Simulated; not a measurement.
Related cells compared by their volume per atom.

Cell A: W (Pm-3n), 8 atoms in the cell; this is a structure built by hand that this text hasn't matched to a measured one; spin state with PBE: run without spin, k-point mesh 10×10×10 on the run's own vectors.
```
W
1.0
    5.07932     0.00000     0.00000
    0.00000     5.07932     0.00000
    0.00000     0.00000     5.07932
W
8
Direct
  0.00000   0.00000   0.00000
  0.50000   0.50000   0.50000
  0.25000   0.00000   0.50000
  0.75000   0.00000   0.50000
  0.50000   0.25000   0.00000
  0.50000   0.75000   0.00000
  0.00000   0.50000   0.25000
  0.00000   0.50000   0.75000
```

Cell B: W (Fd-3m), 6 atoms in the cell; this is a structure built by hand that this text hasn't matched to a measured one; spin state with PBE: run without spin, k-point mesh 12×12×12 on the run's own vectors.
```
CELL_PARAMETERS angstrom
      0.00000     3.69514     3.69514
      3.69514     0.00000     3.69514
      3.69514     3.69514     0.00000
ATOMIC_POSITIONS crystal
  W  0.00000 0.00000 0.00000
  W  0.25000 0.25000 0.25000
  W  0.62500 0.12500 0.62500
  W  0.62500 0.62500 0.12500
  W  0.12500 0.62500 0.62500
  W  0.62500 0.62500 0.62500
```

Plane-wave PAW calculations with the program, its default PAW set. Each column's cells are at rest at that level. No structure search was made; lower ones may exist. The meshes named are those of the closing points.

Values (Å³):

```csv
system,PBE
A,16.38
B,16.82
```

With PBE the value of B exceeds that of A by 0.44 Å³.
